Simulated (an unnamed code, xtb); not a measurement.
One start relaxed at several levels (xtb for GFN2-xTB, else the unnamed code in def2-TZVP; the unnamed code runs unrestricted): [C4]+, start arrangement: tetrahedron.

```xyz
4

C      0.2797     0.5930     0.6241
C     -0.1386     0.4353    -0.7890
C     -0.7780    -0.3857     0.2775
C      0.6369    -0.6424    -0.1127
```
Charge +1, spin multiplicity 2.

Bonds are judged by distance (1.2 times the sum of covalent radii, 1.32 for bridging hydrogen, 1.5 where pieces are held stiffly; atoms across a flat four-ring of two O, N, S or halogen bridges, and doubly bridged s-block atoms, are not joined).

The multiplicity alone is fixed; the levels may sit in different spatial states.

```
level       first stationary point  lowering from it (kcal/mol)                          final structure  point group   C–C bonds (Å)  lowest mode (cm⁻¹)  rough cost (core-s, shared machine)
----------  ----------------------  ---------------------------  ---------------------------------------  -----------  --------------  ------------------  -----------------------------------
GFN2-xTB                   minimum                          0.0  planar, 4 bonds (4 C with 2 neighbours)          D2h  1.318 to 1.457                  63                                    -
PBE-D3(BJ)                 minimum                          0.0                                        ?          D2h               ?                   ?                                  200
```

Task: Estimate the withheld PBE-D3(BJ) entries.

Result: 
- PBE-D3(BJ), final structure: planar, 5 bonds (2 C with 2 neighbours, 2 C with 3 neighbours)
- PBE-D3(BJ), C–C bonds (Å): 1.443 to 1.691
- PBE-D3(BJ), lowest mode (cm⁻¹): 178

The multiplicity was held at 2; other spin states were not compared, and one may lie lower.
GFN2-xTB: Another start of this set ends 38.2 kcal/mol lower at this level (a linear chain C–C–C–C; D∞h).
GFN2-xTB: This xTB method has no spin polarisation; the multiplicity only sets the occupations.
PBE-D3(BJ): At the end point <S²> = 0.75.
